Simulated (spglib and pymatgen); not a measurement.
## TbTlSe2 in R-3m

```cif
data_Se6Tb3Tl3
_chemical_formula_sum 'Tb3 Tl3 Se6'
_space_group_name_H-M_alt 'R-3m :H'
_space_group_IT_number 166
_space_group_name_Hall '-R 3 2"'
_cell_length_a 4.18259
_cell_length_b 4.18259
_cell_length_c 23.17723
_cell_angle_alpha 90.000
_cell_angle_beta 90.000
_cell_angle_gamma 120.000
loop_
_atom_site_label
_atom_site_type_symbol
_atom_site_symmetry_multiplicity
_atom_site_Wyckoff_symbol
_atom_site_fract_x
_atom_site_fract_y
_atom_site_fract_z
_atom_site_occupancy
Tb1 Tb 3 a 0.00000 0.00000 0.00000 1
Tl1 Tl 3 b 0.00000 0.00000 0.50000 1
Se1 Se 6 c 0.00000 0.00000 0.26501 1
```

### Question
Describe the stacking of atomic layers parallel to (012) and the surface mesh of an ideal cut.

### Answer
Surface mesh 4.183 Å × 8.094 Å, angle 90.0°, area 33.86 Å². The stacking repeats (up to a lateral shift) every 3.457 Å. Layers (atoms within 0.1 Å grouped), per mesh:

```csv
layer,height (Å),atoms,formal charge,gap to next (Å)
1,0.00,Se,-2,0.21
2,0.21,Se,-2,1.62
3,1.83,Tl Tb,+4,1.62
```

With formal charges Tb +3, Tl +1, Se -2: the layers are charged, but a repeat unit that starts at layer 2 has no dipole, Tasker type II (non-polar for that cut).

Coordinates from mp-569507 of the Materials Project (computed, not measured). Worked out with spglib and pymatgen to 0.01 Å.
